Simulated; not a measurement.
The crystal is TiO2 (Anatase).

```xyz
6
Lattice="-1.8921 1.8921 4.7573 1.8921 -1.8921 4.7573 1.8921 1.8921 -4.7573" Properties=species:S:1:pos:R:3 pbc="T T T"
Ti    0.0000    0.0000    0.0000
Ti    0.0000    1.8921    2.3786
O     0.0000    0.0000    1.9800
O     0.0000    1.8921    4.3586
O     0.0000    1.8921    0.3987
O     0.0000    0.0000    7.5346
```

The cell and positions come from the Crystallography Open Database and are kept as given unless a step says otherwise. PAW set soft_2, made with PBE.

Gaps computed with an electronic-structure code without a self-energy: PBE 2.12 eV, PBE0 4.36 eV and DDH-PBE0 3.43 eV. The mean ε∞ by PBE perturbation theory is 6.61.

Question: What gap should G0W0 on PBE give (6×6×6 mesh, 437 empty bands, screening to 200 eV, default PAW files)?

About 3.61 eV: on its mesh the run moves the gap from 2.17 eV by +1.49 eV, and the mesh misses the edges by 0.05 eV. Among the scalar-relativistic levels given, DDH-PBE0 is nearest (−0.18 eV). One-shot corrections scale roughly with one over ε∞, here 0.15. Bands and cutoff are finite, so the gap is not at the basis limit. The miss can reach some tenths of an eV and take either sign; the mesh is an error of its own.

Wall times in the study that this comes from, which may hold more runs than are used here (TiO2, 6 atoms, cutoff 420 eV), all on 1 × NVIDIA H100 80GB HBM3 (shared by up to 3 runs) with 3 threads of AMD EPYC 7R13 (Zen 3), shared host:

| run | level | k-mesh | empty bands | screening cutoff | frequencies | wall time |
| --- | --- | --- | --- | --- | --- | --- |
| SCF and bands | PBE | 8×8×8 | – | – | – | 6.9 s |
| G0W0 | PBE | 6×6×6 | 437 | 200 eV | contour deformation | 66 s |
| dielectric response | PBE | 8×8×8 | – | – | – | 35 s |
| SCF and bands | PBE0 | 6×6×6 | – | – | – | 71 s |
| SCF and bands | dielectric-dependent PBE0 | 6×6×6 | – | – | – | 59 s |

[Paths, hosts, dates, memory and timing lines, banners, echoed tables and standing remarks are left out of the program output.]

[Logs are printed without paths, hosts, clocks, repeated set-up lines and the standing remarks that a program may print on its own settings, such as how far it seeks lower states.]

[Runs of the session that timed out or met a known fault of the program may be left out.]

[Cells called generated may have been cut or substituted from an entry of the Crystallography Open Database or the Materials Project.]

[Hosts, paths, dates, database ids (printed as entryN), source tags and the programs' standing remarks are cut or masked in the printed files.]
